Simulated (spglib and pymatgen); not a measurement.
```yaml
crystal:
  lattice:
    - [-1.67152, 1.67152, 4.39907]
    - [1.67152, -1.67152, 4.39907]
    - [1.67152, 1.67152, -4.39907]
  atoms:
    - { symbol: Al, position: [0.00000, 0.00000, 0.00000] }
    - { symbol: Au, position: [0.65627, 0.65627, 0.00000] }
    - { symbol: Au, position: [0.34373, 0.34373, 0.00000] }
```

Problem. Determine the space group and list the independent atoms.

Solution. Tetragonal, point group 4/mmm, Pearson symbol tI6; the primitive cell holds 3 atoms. Sites, in one of the equivalent choices of origin:

Space group I4/mmm (No. 139); a = 3.3430 Å, b = 3.3430 Å, c = 8.7981 Å, α = 90.00°, β = 90.00°, γ = 90.00°

| atom | site | symmetry | x | y | z |
|---|---|---|---|---|---|
| Al | 2a | 4/mmm | 0.0000 | 0.0000 | 0.0000 |
| Au | 4e | 4mm | 0.0000 | 0.0000 | 0.3437 |

The structure is the DFT-relaxed one (GGA, GGA+U or r2SCAN) of Materials Project entry mp-1018179. By spglib and pymatgen, symprec 0.01 Å.
